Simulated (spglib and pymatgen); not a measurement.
## KNa(BH$_{4}$)$_{2}$: one structure

A powder of KNa(BH4)2 is trigonal.

Simulated powder pattern, Cu Kα, λ = 1.54184 Å (kinematic, ideal powder, no thermal factors, no anomalous dispersion; the 18 strongest lines at most, above 1 %, up to 2θ = 90°):

```tsv
2θ (°)	I/Imax (%)
12.13	11
21.82	15
24.41	17
25.04	100
32.96	31
38.27	34
43.34	26
45.91	20
46.28	18
51.38	6.5
55.18	4.6
59.18	8.2
61.56	12
64.68	5.9
65.85	6.2
69.19	4.5
72.69	9.2
87.34	4.4
```

Problem. What lattice and cell parameters give these lines?

Solution. Centring P, a = b = 4.7035 Å, c = 7.2944 Å, α = β = 90.00°, γ = 120.00°. Lines: 12.13° (0001), 21.82° (1 0 -1 0), 24.41° (0002), 25.04° (0 1 -1 1)+(1 0 -1 1), 32.96° (0 1 -1 2)+(1 0 -1 2), 38.27° (1 1 -2 0), 43.34° (1 0 -1 3)+(0 1 -1 3), 45.91° (1 1 -2 2), 46.28° (2 0 -2 1)+(0 2 -2 1), 51.38° (2 0 -2 2)+(0 2 -2 2), 55.18° (0 1 -1 4)+(1 0 -1 4), 59.18° (0 2 -2 3)+(2 0 -2 3), 61.56° (1 2 -3 1)+(2 1 -3 1), 64.68° (1 1 -2 4), 65.85° (1 2 -3 2)+(2 1 -3 2), 69.19° (3 0 -3 0), 72.69° (2 1 -3 3)+(1 2 -3 3), 87.34° (3 1 -4 1)+(1 3 -4 1). The structure behind the pattern has space group P3m1 (No. 156); the lines alone need not fix it.

The structure is the DFT-relaxed one (GGA, GGA+U or r2SCAN) of Materials Project entry mp-571414. By spglib and pymatgen, symprec 0.01 Å.
